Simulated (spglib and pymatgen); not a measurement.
TbNi4Au: one structure

The cell below is in an arbitrary setting: basis, origin, orientation and order of atoms are not standard.

```
CELL_PARAMETERS angstrom
      4.10339    -2.20314     1.47912
     -2.00644     0.67930     6.57811
      1.86091    -6.53844     1.24281
ATOMIC_POSITIONS crystal
  Au 0.06727 0.07046 0.63838
  Au 0.06727 0.57046 0.13838
  Ni 0.81533 0.69643 0.89032
  Ni 0.81533 0.44449 0.63838
  Ni 0.31921 0.19643 0.88644
  Ni 0.31921 0.44449 0.63838
  Ni 0.81533 0.19643 0.39032
  Ni 0.31921 0.69643 0.38644
  Ni 0.81533 0.94449 0.13838
  Ni 0.31921 0.94449 0.13838
  Tb 0.56727 0.82046 0.63838
  Tb 0.56727 0.32046 0.13838
```

Problem. What is the symmetry of this crystal? Give space group, standard cell and sites.

Solution. Cubic, point group -43m, Pearson symbol cF24; the primitive cell holds 6 atoms. Sites, in one of the equivalent choices of origin:

Space group F-43m (No. 216); a = 6.911 Å, b = 6.911 Å, c = 6.911 Å, α = 90.00°, β = 90.00°, γ = 90.00°

```json
[
 {"atom": "Tb", "site": "4a", "symmetry": "-43m", "x": "0.0000", "y": "0.0000", "z": "0.0000"},
 {"atom": "Ni", "site": "16e", "symmetry": ".3m", "x": "0.6240", "y": "0.6240", "z": "0.6240"},
 {"atom": "Au", "site": "4c", "symmetry": "-43m", "x": "0.2500", "y": "0.2500", "z": "0.2500"}
]
```

Structure: Materials Project mp-1077552, relaxed with DFT. By spglib and pymatgen, symprec 0.01 Å.
